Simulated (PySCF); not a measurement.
Gas-phase reaction: InHCl₂ + N₂H₂ + 4 Cl + InH₃ → 2 InCl₃.NH₃

Method: PySCF energies plus ideal-gas RRHO corrections (1 bar). † marks an energy on the PBE0/def2-TZVP geometry and frequencies; other levels use their own. MP2 freezes the core. Open shells (unrestricted): Cl (multiplicity 2); the rest are closed-shell singlets. Spin-orbit splitting is ignored; it lowers the true energy and changes the entropy of Cl. In: scalar-relativistic def2 core potential, no spin-orbit coupling. Adducts (InCl₃.NH₃) have no counterpoise correction, and HF, PBE, BLYP, B3LYP and PBE0 lack dispersion. InHCl₂, InH₃, InCl₃.NH₃: computed as isolated molecules; such fragments, hydroxides, amides, oligomers or adducts are transient or little studied in the gas. MP2 isn't extrapolated to the basis-set limit.

```
level               ΔH°(298 K), kJ
------------------  --------------
M06-2X/def2-TZVP†            -1826
MP2/def2-SVP†                  ___
MP2/def2-TZVPP†              -1828
PBE/def2-SVP                   ___
PBE/def2-TZVP†               -1726
PBE0/def2-TZVP                 ___
r2SCAN/def2-TZVP†            -1777
LDA/def2-TZVP†               -1963
ωB97M-V/def2-TZVP†             ___
```

**Question.** What belongs in the gaps?

**Answer.** 
- MP2/def2-SVP†, ΔH°(298 K), kJ: -1752
- PBE/def2-SVP, ΔH°(298 K), kJ: -1750
- PBE0/def2-TZVP, ΔH°(298 K), kJ: -1743
- ωB97M-V/def2-TZVP†, ΔH°(298 K), kJ: -1766
